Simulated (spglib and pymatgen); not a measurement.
# EuPt2 in Fd-3m

Space group Fd-3m, origin choice 1 (No. 227); a = 7.753 Å, b = 7.753 Å, c = 7.753 Å, α = 90.00°, β = 90.00°, γ = 90.00°

| atom | site | symmetry | x | y | z |
|---|---|---|---|---|---|
| Eu | 8a | -43m | 0.0000 | 0.0000 | 0.0000 |
| Pt | 16d | .-3m | 0.6250 | 0.6250 | 0.6250 |

Do the factor-group analysis of the Γ-point phonons.

Point group m-3m, 6 atoms in the primitive cell, 18 modes. Γ = T2g + A2u + Eu + 3T1u + T2u. Acoustic: T1u. IR active: 2T1u. Raman active: T2g. Silent: A2u + Eu + T2u. (Labels as in phonopy's character tables, standard setting.)

The structure is the DFT-relaxed one (GGA, GGA+U or r2SCAN) of Materials Project entry mp-22797. By spglib and pymatgen, symprec 0.01 Å.
